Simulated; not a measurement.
C₅H₈NO, SMILES CN1[CH]CCC1=O, multiplicity 2.

Geometry optimised at PBE-D3(BJ)/def2-SVP. The isomer is the one that the SMILES or the coordinates give; other isomers of the formula were not compared. The values are those of a single conformer.

Two levels are set side by side: PBE/def2-SVPD and CAM-B3LYP/def2-SVPD. Energy differences of separate SCF runs at the same geometry; the states with an electron removed or added have multiplicity 1 and 1. Differences are taken from unrounded values.

```csv
quantity,CAM-B3LYP,PBE,PBE minus CAM-B3LYP
vertical ionisation energy (eV),6.89,6.64,-0.24
```
